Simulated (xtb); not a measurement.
xtb input file for Zn(SMe)(SiH3) (CH6SSiZn), SMILES [Zn]([SiH3])[S]C, GFN2-xTB. 

```
$ xtb mol.xyz --gfn 2 --sp --chrg 0 --uhf 0 --json
$ cat mol.xyz
10

Zn     0.33256483     0.11152445     0.15992063
S     -0.27775193    -0.57564187    -2.00475770
C     -2.04412015    -0.97045170    -1.72339304
H     -2.14422928    -1.75999909    -0.98303429
H     -2.42795274    -1.31715341    -2.67831778
H     -2.58781172    -0.08132100    -1.41466811
Si     0.79912449     0.84322698     2.41864294
H      0.20862584    -0.04216025     3.42650350
H      0.26390597     2.17907442     2.69359489
H      2.23152567     0.90362842     2.71378294
```

Program output:

```
[banner left out]
          |                Calculation Setup                |
           -------------------------------------------------



           -------------------------------------------------
          |                 G F N 2 - x T B                 |
           -------------------------------------------------

        Reference                      10.1021/acs.jctc.8b01176
      * Hamiltonian:
        H0-scaling (s, p, d)           1.850000    2.230000    2.230000
        zeta-weighting                 0.500000
      * Dispersion:
        s8                             2.700000
        a1                             0.520000
        a2                             5.000000
        s9                             5.000000
      * Repulsion:
        kExp                           1.500000    1.000000
        rExp                           1.000000
      * Coulomb:
        alpha                          2.000000
        third order                    shell-resolved
        anisotropic                    true
        a3                             3.000000
        a5                             4.000000
        cn-shift                       1.200000
        cn-exp                         4.000000
        max-rad                        5.000000


          ...................................................
          :                      SETUP                      :
          :.................................................:
          :  # basis functions                  34          :
          :  # atomic orbitals                  32          :
          :  # shells                           16          :
          :  # electrons                        22          :
          :  max. iterations                   250          :
          :  Hamiltonian                  GFN2-xTB          :
          :  restarted?                      false          :
          :  GBSA solvation                  false          :
          :  PC potential                    false          :
          :  electronic temp.          300.0000000     K    :
          :  accuracy                    1.0000000          :
          :  -> integral cutoff          0.2500000E+02      :
          :  -> integral neglect         0.1000000E-07      :
          :  -> SCF convergence          0.1000000E-05 Eh   :
          :  -> wf. convergence          0.1000000E-03 e    :
          :  Broyden damping             0.4000000          :
          :  net charge                          0          :
          :  unpaired electrons                  0          :
          ...................................................

 iter      E             dE          RMSdq      gap      omega  full diag
   1    -10.6227681 -0.106228E+02  0.111E+01    4.42       0.0  T
   2    -10.7326711 -0.109903E+00  0.472E+00    2.78       1.0  T
   3    -10.7564600 -0.237889E-01  0.455E+00    3.38       1.0  T
   4    -10.8056672 -0.492072E-01  0.114E+00    3.23       1.0  T
   5    -10.8073290 -0.166182E-02  0.516E-01    3.18       1.0  T
   6    -10.8077242 -0.395233E-03  0.113E-01    3.17       1.0  T
   7    -10.8077276 -0.337755E-05  0.544E-02    3.17       1.0  T
   8    -10.8077314 -0.378352E-05  0.139E-02    3.17       2.3  T
   9    -10.8077315 -0.680321E-07  0.675E-03    3.17       4.7  T
  10    -10.8077315 -0.310540E-07  0.400E-03    3.17       7.9  T
  11    -10.8077315 -0.346149E-07  0.137E-03    3.17      23.0  T
  12    -10.8077315 -0.405617E-08  0.456E-04    3.17      69.3  T
  13    -10.8077315 -0.540901E-10  0.256E-04    3.17     123.3  T

   *** convergence criteria satisfied after 13 iterations ***

         #    Occupation            Energy/Eh            Energy/eV
      -------------------------------------------------------------
         1        2.0000           -0.7247300             -19.7209
       ...           ...                  ...                  ...
         5        2.0000           -0.4912573             -13.3678
         6        2.0000           -0.4593157             -12.4986
         7        2.0000           -0.4466308             -12.1534
         8        2.0000           -0.4464550             -12.1487
         9        2.0000           -0.4416556             -12.0181
        10        2.0000           -0.3534164              -9.6169
        11        2.0000           -0.3423343              -9.3154 (HOMO)
        12                         -0.2257922              -6.1441 (LUMO)
        13                         -0.2125899              -5.7849
        14                         -0.2117752              -5.7627
        15                         -0.1729236              -4.7055
        16                         -0.1305830              -3.5533
       ...                                ...                  ...
        32                          1.2485597              33.9750
      -------------------------------------------------------------
                  HL-Gap            0.1165421 Eh            3.1713 eV
             Fermi-level           -0.2840632 Eh           -7.7298 eV

 SCC (total)                   0 d,  0 h,  0 min,  0.007 sec
 SCC setup                      ...        0 min,  0.000 sec (  1.452%)
 Dispersion                     ...        0 min,  0.000 sec (  0.653%)
 classical contributions        ...        0 min,  0.000 sec (  0.271%)
 integral evaluation            ...        0 min,  0.001 sec ( 17.155%)
 iterations                     ...        0 min,  0.004 sec ( 50.703%)
 molecular gradient             ...        0 min,  0.002 sec ( 28.520%)
 printout                       ...        0 min,  0.000 sec (  1.093%)

         :::::::::::::::::::::::::::::::::::::::::::::::::::::
         ::                     SUMMARY                     ::
         :::::::::::::::::::::::::::::::::::::::::::::::::::::
         :: total energy             -10.718550535780 Eh    ::
         :: gradient norm              0.000142055089 Eh/a0 ::
         :: HOMO-LUMO gap              3.171271423943 eV    ::
         ::.................................................::
         :: SCC energy               -10.807727239699 Eh    ::
         :: -> isotropic ES            0.046539779200 Eh    ::
         :: -> anisotropic ES          0.004564428948 Eh    ::
         :: -> anisotropic XC          0.008922637165 Eh    ::
         :: -> dispersion             -0.005600424878 Eh    ::
         :: repulsion energy           0.089176703919 Eh    ::
         :: add. restraining           0.000000000000 Eh    ::
         :: total charge               0.000000000000 e     ::
         :::::::::::::::::::::::::::::::::::::::::::::::::::::

           -------------------------------------------------
          |                Property Printout                |
           -------------------------------------------------

    * Orbital Energies and Occupations

         #    Occupation            Energy/Eh            Energy/eV
      -------------------------------------------------------------
         1        2.0000           -0.7247300             -19.7209
         2        2.0000           -0.6771226             -18.4254
         3        2.0000           -0.5917489             -16.1023
         4        2.0000           -0.4923869             -13.3985
         5        2.0000           -0.4912573             -13.3678
         6        2.0000           -0.4593157             -12.4986
         7        2.0000           -0.4466308             -12.1534
         8        2.0000           -0.4464550             -12.1487
         9        2.0000           -0.4416556             -12.0181
        10        2.0000           -0.3534164              -9.6169
        11        2.0000           -0.3423343              -9.3154 (HOMO)
        12                         -0.2257922              -6.1441 (LUMO)
        13                         -0.2125899              -5.7849
        14                         -0.2117752              -5.7627
        15                         -0.1729236              -4.7055
        16                         -0.1305830              -3.5533
        17                         -0.1273562              -3.4655
        18                         -0.0855647              -2.3283
        19                         -0.0720810              -1.9614
        20                         -0.0516884              -1.4065
        21                          0.0212865               0.5792
        22                          0.0306118               0.8330
       ...                                ...                  ...
        32                          1.2485597              33.9750
      -------------------------------------------------------------
                  HL-Gap            0.1165421 Eh            3.1713 eV
             Fermi-level           -0.2840632 Eh           -7.7298 eV

     #   Z          covCN         q      C6AA      α(0)
     1  30 Zn       1.705     0.231   122.487    21.619
     2  16 S        1.784    -0.430   160.152    21.301
     3   6 C        3.743    -0.021    21.015     6.540
     4   1 H        0.925     0.032     2.558     2.501
     5   1 H        0.925     0.053     2.277     2.360
     6   1 H        0.925     0.032     2.556     2.500
     7  14 Si       3.643     0.372   100.792    19.252
     8   1 H        0.918    -0.091     5.243     3.581
     9   1 H        0.918    -0.090     5.223     3.574
    10   1 H        0.918    -0.089     5.199     3.566

 Mol. C6AA /au·bohr⁶  :       2463.943004
 Mol. C8AA /au·bohr⁸  :     111799.499821
 Mol. α(0) /au        :         86.794390


Wiberg/Mayer (AO) data.
largest (>0.10) Wiberg bond orders for each atom

 ---------------------------------------------------------------------------
     #   Z sym  total        # sym  WBO       # sym  WBO       # sym  WBO
 ---------------------------------------------------------------------------
     1  30 Zn   1.586 --     2 S    0.702     7 Si   0.694
     2  16 S    1.982 --     3 C    0.996     1 Zn   0.702     7 Si   0.260
     3   6 C    3.985 --     2 S    0.996     6 H    0.985     4 H    0.984
                             5 H    0.983
     4   1 H    0.999 --     3 C    0.984
     5   1 H    0.995 --     3 C    0.983
     6   1 H    0.999 --     3 C    0.985
     7  14 Si   3.605 --    10 H    0.884     8 H    0.883     9 H    0.883
                             1 Zn   0.694     2 S    0.260
     8   1 H    0.982 --     7 Si   0.883
     9   1 H    0.982 --     7 Si   0.883
    10   1 H    0.983 --     7 Si   0.884
 ---------------------------------------------------------------------------

Topologies differ in total number of bonds
Writing topology from bond orders to xtbtopo.mol

molecular dipole:
                 x           y           z       tot (Debye)
 q only:        0.024       0.388       1.551
   full:       -0.293       0.276       1.464       3.860
molecular quadrupole (traceless):
                xx          xy          yy          xz          yz          zz
 q only:        4.352       1.166       1.300       1.521      -1.356      -5.651
  q+dip:        5.989       1.231       3.155       2.378      -2.568      -9.144
   full:        7.697       1.551       2.963       1.702      -3.112     -10.660


           -------------------------------------------------
          | TOTAL ENERGY              -10.718550535780 Eh   |
          | GRADIENT NORM               0.000142055089 Eh/α |
          | HOMO-LUMO GAP               3.171271423943 eV   |
           -------------------------------------------------

------------------------------------------------------------------------
------------------------------------------------------------------------
 total:
Note: The following floating-point exceptions are signalling: IEEE_UNDERFLOW_FLAG IEEE_DENORMAL
normal termination of xtb
 SCF:
```

The calculation finished and met its thresholds.
